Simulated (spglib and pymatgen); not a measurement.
This cell was written in a non-standard basis with a shifted origin.

```xyz
7
Lattice="-5.1297 -1.7861 -1.2602 0.2650 4.6524 3.0621 0.2786 6.9378 -0.5364" Properties=species:S:1:pos:R:3 pbc="T T T"
F     -1.1109     1.7687     0.3543
F     -3.6532     3.2666     1.2960
F     -4.5485     7.7973     1.4195
F     -2.0062     6.2993     0.4778
K     -3.7802     0.9815    -0.5059
K     -2.1442     3.9321    -0.7825
Pd    -0.2580     6.8187    -0.2823
```

Question: Determine the space group and list the independent atoms.

Answer: Monoclinic, point group 2/m, Pearson symbol mS14; the primitive cell holds 7 atoms. Sites, in one of the equivalent choices of origin:

Space group C2/m (No. 12); a = 9.4467 Å, b = 5.9269 Å, c = 4.2629 Å, α = 90.00°, β = 91.09°, γ = 90.00°

```tsv
atom	site	symmetry	x	y	z
K	4i	m	0.3489	0.0000	0.2801
Pd	2a	2/m	0.0000	0.0000	0.0000
F	8j	1	0.1082	0.2387	0.2217
```

Coordinates from mp-28163 of the Materials Project (computed, not measured). By spglib and pymatgen, symprec 0.01 Å.
